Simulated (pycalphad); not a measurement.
An equivalent pycalphad script:

```python
from pycalphad import Database, equilibrium, calculate, variables as v
import numpy as np
db = Database('COST507.tdb')
comps = ['TA', 'TI', 'VA']
phases = ['BCC_A2', 'HCP_A3', 'LIQUID']
eq = equilibrium(db, comps, phases, {v.X('TI'): 0.2285, v.T: np.arange(3500, 499, -75), v.P: 101325, v.N: 1}, output=['HM', 'SM'])
```

CALPHAD calculation (pycalphad, COST 507 light-alloy database (1999)), 1 atm. The database dates from 1999; later assessments differ in places, in temperatures and in the compounds included. Phase fractions are per mole of atoms. Diffusion is slow at the low end, where real alloys seldom reach equilibrium.

Results at three of the temperatures:

```
T = 3500.00 K, P = 101325 Pa, N = 1 mol of atoms
G = -313740 J/mol, H = 140062 J/mol, S = 129.66 J/(mol K)  (SER reference)
chemical potentials (J/mol): Ta -306211, Ti -339157
phase             fraction      x(Ta)      x(Ti)
LIQUID              1.0000     0.7715     0.2285
```

```
T = 1925.00 K, P = 101325 Pa, N = 1 mol of atoms
G = -135983 J/mol, H = 49839 J/mol, S = 96.53 J/(mol K)  (SER reference)
chemical potentials (J/mol): Ta -136143, Ti -135445
phase             fraction      x(Ta)      x(Ti)
BCC_A2              1.0000     0.7715     0.2285
```

```
T = 800.00 K, P = 101325 Pa, N = 1 mol of atoms
G = -40089 J/mol, H = 16625 J/mol, S = 70.89 J/(mol K)  (SER reference)
chemical potentials (J/mol): Ta -41998, Ti -33641
phase             fraction      x(Ta)      x(Ti)
BCC_A2              1.0000     0.7715     0.2285
```

Changes of the phase set, refined by bisection:

```tsv
T (K)	phases above	phases below
2925.2	liquid	bcc + liquid
2692.8	bcc + liquid	bcc
736.5	bcc	bcc + hcp
```

BCC_A2 is bcc.
